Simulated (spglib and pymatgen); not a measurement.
LuCoO₃: a form to analyse

```yaml
crystal:
  lattice:
    - [5.45034, 0.00000, 0.00000]
    - [0.00000, 7.30564, 0.00000]
    - [0.00000, 0.00000, 5.06723]
  atoms:
    - { symbol: Lu, position: [0.57996, 0.25000, 0.02412] }
    - { symbol: Lu, position: [0.42004, 0.75000, 0.97588] }
    - { symbol: Lu, position: [0.92004, 0.75000, 0.52412] }
    - { symbol: Lu, position: [0.07996, 0.25000, 0.47588] }
    - { symbol: Co, position: [0.50000, 0.50000, 0.50000] }
    - { symbol: Co, position: [0.00000, 0.50000, 0.00000] }
    - { symbol: Co, position: [0.00000, 0.00000, 0.00000] }
    - { symbol: Co, position: [0.50000, 0.00000, 0.50000] }
    - { symbol: O, position: [0.69464, 0.55612, 0.81322] }
    - { symbol: O, position: [0.30536, 0.44388, 0.18678] }
    - { symbol: O, position: [0.80536, 0.44388, 0.31322] }
    - { symbol: O, position: [0.19464, 0.55612, 0.68678] }
    - { symbol: O, position: [0.19464, 0.94388, 0.68678] }
    - { symbol: O, position: [0.80536, 0.05612, 0.31322] }
    - { symbol: O, position: [0.30536, 0.05612, 0.18678] }
    - { symbol: O, position: [0.69464, 0.94388, 0.81322] }
    - { symbol: O, position: [0.53729, 0.75000, 0.38523] }
    - { symbol: O, position: [0.46271, 0.25000, 0.61477] }
    - { symbol: O, position: [0.96271, 0.25000, 0.88523] }
    - { symbol: O, position: [0.03729, 0.75000, 0.11477] }
```

Compute the reciprocal basis b1, b2, b3 (a_i·b_j = 2π δ_ij).

rows in 1/Å:
```
1.1528  0.0000  0.0000
0.0000  0.8600  0.0000
0.0000  0.0000  1.2400
```

Zone volume 1.229 Å⁻³.

How many irreducible k-points remain of a Γ-centred 8×6×10 mesh, with time reversal?

120 of 480.

The structure is the DFT-relaxed one (GGA, GGA+U or r2SCAN) of Materials Project entry mp-550950. Analysis: spglib and pymatgen, 0.01 Å.
